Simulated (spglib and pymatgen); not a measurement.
Space group Immm (No. 71); a = 4.081 Å, b = 6.482 Å, c = 13.504 Å, α = 90.00°, β = 90.00°, γ = 90.00°

| atom | site | symmetry | x | y | z |
|---|---|---|---|---|---|
| Er | 4j | mm2 | 0.5000 | 0.0000 | 0.1301 |
| Er | 2c | mmm | 0.0000 | 0.0000 | 0.5000 |
| Si | 4g | m2m | 0.0000 | 0.1851 | 0.0000 |
| Si | 4i | mm2 | 0.0000 | 0.0000 | 0.2840 |
| Cu | 8l | m.. | 0.0000 | 0.3091 | 0.1697 |

All Si atoms are moved by 0.15 Å along [010], the rest is kept.

Which space group has the crystal after this change?

Orthorhombic, point group mm2 (order 4, from 8), Pearson symbol oI22. Geometry alone; nothing is said of energy. Sites in one of the equivalent settings:

Space group Imm2 (No. 44); a = 4.081 Å, b = 13.504 Å, c = 6.482 Å, α = 90.00°, β = 90.00°, γ = 90.00°

```tsv
atom	site	symmetry	x	y	z
Er	4d	m..	0.5000	0.1301	0.0000
Er	2b	mm2	0.0000	0.5000	0.0000
Si	2a	mm2	0.0000	0.0000	0.8380
Si	2a	mm2	0.0000	0.0000	0.2083
Si	4d	m..	0.0000	0.2840	0.0231
Cu	4d	m..	0.0000	0.1697	0.6909
Cu	4d	m..	0.0000	0.1697	0.3091
```

The structure is the DFT-relaxed one (GGA, GGA+U or r2SCAN) of Materials Project entry mp-5454. Analysis: spglib and pymatgen, 0.01 Å.
